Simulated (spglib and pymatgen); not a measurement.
**NaGdSe2: a form to analyse**

```
CELL_PARAMETERS angstrom
      2.08536     1.20398     6.91235
     -2.08536     1.20398     6.91235
      0.00000    -2.40796     6.91235
ATOMIC_POSITIONS crystal
  Na 0.50000 0.50000 0.50000
  Gd 0.00000 0.00000 0.00000
  Se 0.74453 0.74453 0.74453
  Se 0.25547 0.25547 0.25547
```

Question: Give the reciprocal lattice vectors (with 2π) and the volume of the Brillouin zone.

Answer: rows in 1/Å:
```
 1.5065   0.8698   0.3030
-1.5065   0.8698   0.3030
 0.0000  -1.7396   0.3030
```

Zone volume 2.382 Å⁻³.

Question: How many irreducible k-points remain of a Γ-centred 9×9×9 mesh, with time reversal?

Answer: 85 of 729.

Structure: Materials Project mp-999489, relaxed with DFT. Worked out with spglib and pymatgen to 0.01 Å.
